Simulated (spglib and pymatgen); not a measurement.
TlAgS in Pnma

Space group Pnma (No. 62); a = 8.667 Å, b = 4.466 Å, c = 7.328 Å, α = β = γ = 90.00°

```csv
atom,site,symmetry,x,y,z
Tl,4c,.m.,0.0058,0.2500,0.1878
Ag,4c,.m.,0.1861,0.2500,0.5833
S,4c,.m.,0.1827,0.7500,0.3999
```

All Ag atoms are moved by 0.15 Å along [110], the rest is kept.

What space group results, and how do the sites split?

Monoclinic, point group m (order 2, from 8), Pearson symbol mP12. Sites in one of the equivalent settings:

Space group Pc (No. 7); a = 4.466 Å, b = 7.328 Å, c = 8.667 Å, α = β = γ = 90.00°

| atom | site | symmetry | x | y | z |
|---|---|---|---|---|---|
| Tl | 2a | 1 | 0.2500 | 0.0622 | 0.5058 |
| Tl | 2a | 1 | 0.7500 | 0.4378 | 0.4942 |
| Ag | 2a | 1 | 0.2654 | 0.3333 | 0.2015 |
| Ag | 2a | 1 | 0.7654 | 0.1667 | 0.8293 |
| S | 2a | 1 | 0.2500 | 0.6499 | 0.3173 |
| S | 2a | 1 | 0.7500 | 0.1499 | 0.1827 |

The structure is the DFT-relaxed one (GGA, GGA+U or r2SCAN) of Materials Project entry mp-1095594. (spglib and pymatgen; tolerance 0.01 Å.)
